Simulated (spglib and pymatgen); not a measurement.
# Ba₂InOsO₆: one structure

An unreduced description of a crystal follows.

```xyz
10
Lattice="-0.4289 -2.0006 -5.5311 -3.9924 -8.9990 -2.7234 -4.2246 -1.2451 3.9220" Properties=species:S:1:pos:R:3 pbc="T T T"
Ba    -4.4461    -2.2868     2.5241
Ba    -6.6568    -7.7866    -1.6032
In    -5.5514    -5.0367     0.4605
O     -2.6009    -2.6160    -2.1482
O     -4.6222    -3.2117    -0.2717
O     -4.2773    -6.2124    -0.8529
O     -2.3957    -1.6588     0.4981
O     -6.4807    -6.8618     1.1926
O     -4.4826    -7.1696    -3.4992
Os    -7.7621   -10.5365    -3.6668
```

Task: What is the symmetry of this crystal? Give space group, standard cell and sites.

Result: Cubic, point group m-3m, Pearson symbol cF40; the primitive cell holds 10 atoms. Sites, in one of the equivalent choices of origin:

Space group Fm-3m (No. 225); a = b = c = 8.3402 Å, α = β = γ = 90.00°

```csv
atom,site,symmetry,x,y,z
Ba,8c,-43m,0.2500,0.2500,0.2500
In,4b,m-3m,0.5000,0.5000,0.5000
Os,4a,m-3m,0.0000,0.0000,0.0000
O,24e,4m.m,0.0000,0.0000,0.2392
```

The structure is the DFT-relaxed one (GGA, GGA+U or r2SCAN) of Materials Project entry mp-1207040. (spglib and pymatgen; tolerance 0.01 Å.)
